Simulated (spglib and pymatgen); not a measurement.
Simulated powder pattern, Fe Kα, λ = 1.93735 Å (kinematic, ideal powder, no thermal factors, no anomalous dispersion; the 14 strongest lines at most, above 1 %, up to 2θ = 90°):

```
2θ (°)  I/Imax (%)
------  ----------
26.63           70
44.19          6.7
52.34          100
54.86           74
64.27           23
70.85           14
81.31          2.3
87.42           32
```

To which candidate does the pattern belong?
(A) MgZn2, Fd-3m, origin choice 1 (No. 227), a = b = c = 7.2841 Å, α = β = γ = 90.00°
(B) ZnS, P3m1 (No. 156), a = b = 3.8073 Å, c = 49.8454 Å, α = β = 90.00°, γ = 120.00°
(C) MgS, P6₃mc (No. 186), a = b = 4.0346 Å, c = 6.4323 Å, α = β = 90.00°, γ = 120.00°
(D) ZnS, R3m, hexagonal axes (No. 160), a = b = 3.8083 Å, c = 56.0308 Å, α = β = 90.00°, γ = 120.00°

A, MgZn2, Fd-3m, origin choice 1 (No. 227), a = b = c = 7.2841 Å, α = β = γ = 90.00°

Other candidates: MgS, DFT-relaxed, Materials Project mp-1185942; ZnS, DFT-relaxed, Materials Project mp-556775; ZnS, DFT-relaxed, Materials Project mp-555280.

The structure is the DFT-relaxed one (GGA, GGA+U or r2SCAN) of Materials Project entry mp-978269. By spglib and pymatgen, symprec 0.01 Å.
